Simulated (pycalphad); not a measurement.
An equivalent pycalphad script:

```python
from pycalphad import Database, equilibrium, calculate, variables as v
import numpy as np
db = Database('COST507.tdb')
comps = ['MG', 'LI', 'AL', 'VA']
phases = ['AL12MG17', 'AL2LI3', 'AL4LI9', 'ALLI', 'ALLIMG_TAU', 'ALMG_BETA', 'ALMG_EPS', 'ALMG_GAMMA', 'BCC_A2', 'FCC_A1', 'HCP_A3', 'LIQUID']
eq = equilibrium(db, comps, phases, {v.X('LI'): 0.0018, v.X('AL'): 0.0266, v.T: np.arange(1050, 349, -25), v.P: 101325, v.N: 1}, output=['HM', 'SM'])
```

Computed with pycalphad from the COST 507 light-alloy database (1999), at 1 atm. The data set is of 1999 and partly superseded. Phase fractions are per mole of atoms. Diffusion is slow at the low end, where real alloys seldom reach equilibrium.

Results at three of the temperatures:

```
T = 800.00 K, P = 101325 Pa, N = 1 mol of atoms
G = -34373 J/mol, H = 14120 J/mol, S = 60.62 J/(mol K)  (SER reference)
chemical potentials (J/mol): Mg -33938, Li -79482, Al -47177
phase             fraction      x(Mg)      x(Li)      x(Al)
HCP_A3              1.0000     0.9716     0.0018     0.0266
```

```
T = 775.00 K, P = 101325 Pa, N = 1 mol of atoms
G = -32869 J/mol, H = 13361 J/mol, S = 59.65 J/(mol K)  (SER reference)
chemical potentials (J/mol): Mg -32455, Li -76805, Al -45012
phase             fraction      x(Mg)      x(Li)      x(Al)
HCP_A3              1.0000     0.9716     0.0018     0.0266
```

```
T = 500.00 K, P = 101325 Pa, N = 1 mol of atoms
G = -18087 J/mol, H = 5494 J/mol, S = 47.16 J/(mol K)  (SER reference)
chemical potentials (J/mol): Mg -17896, Li -49121, Al -22959
phase             fraction      x(Mg)      x(Li)      x(Al)
HCP_A3              1.0000     0.9716     0.0018     0.0266
```

Changes of the phase set, refined by bisection:

| T (K) | phases above | phases below |
|---|---|---|
| 907.5 | LIQUID | HCP_A3 + LIQUID |
| 869.1 | HCP_A3 + LIQUID | HCP_A3 |
| 467.5 | HCP_A3 | ALMG_GAMMA + HCP_A3 |
| 414.4 | ALMG_GAMMA + HCP_A3 | ALLI + ALMG_GAMMA + HCP_A3 |

Database names, with the compositions (at.%) that they take in these runs: ALMG_GAMMA: Mg 59 Al 41; ALLI: Al 51 Li 49. HCP_A3 is hcp.
